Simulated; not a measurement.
Process, species as SMILES: [CH]1CCCSCC1 → SC1C[CH]CCC1
Geometries: B3LYP-D3(BJ)/def2-TZVP minima from the program, one conformer each, not searched for the lowest.

Wanted: isomerisation energy (electronic energy difference), in kcal/mol. Valence correlation only, unless marked. Open shells are spin-unrestricted. Spin-orbit coupling is left out. Non-relativistic. CBS marks a two-point X^-3 extrapolation of the correlation energy; Hartree-Fock from the larger set. [CCSD(T)-MP2]/basis is that difference in the basis named.

| level | program | isomerisation energy (kcal/mol) | minus last row |
|---|---|---|---|
| HF/cc-pV(D+d)Z | unnamed code | -6.5 | -2.2 |
| PBE0-D3(BJ)/def2-TZVPD | unnamed code + dftd3 | -3.8 | 0.5 |
| BHLYP-D4/def2-TZVPD | unnamed code + dftd4 | -3.7 | 0.6 |
| r2SCAN0/def2-TZVPD | unnamed code | -4.2 | 0.1 |
| CAM-B3LYP/def2-TZVPD | unnamed code | -4.4 | -0.1 |
| LC-wPBE/def2-TZVPD | unnamed code | -4.8 | -0.5 |
| B2PLYP-D3(BJ)/def2-TZVPD | unnamed code + dftd3 | -3.6 | 0.7 |
| RPA@PBE/cc-pV(Q+d)Z | unnamed code | -4.5 | -0.2 |
| MP2/6-31G* | unnamed code | -2.6 | 1.7 |
| RI-MP2/cc-pV(Q+d)Z | unnamed code | -4.5 | -0.2 |
| SCS-MP2/STO-3G | unnamed code | 0.2 | 4.5 |
| SCS-MP2/cc-pV(D+d)Z | unnamed code | -6.4 | -2.1 |
| CCSD/STO-3G | unnamed code | 0.0 | 4.3 |
| CCSD/cc-pV(D+d)Z | unnamed code | -6.6 | -2.3 |
| RI-MP2/CBS(cc-pV(T+d)Z,cc-pV(Q+d)Z)+[CCSD(T)-MP2]/cc-pV(T+d)Z | unnamed code | -4.3 | 0.0 |
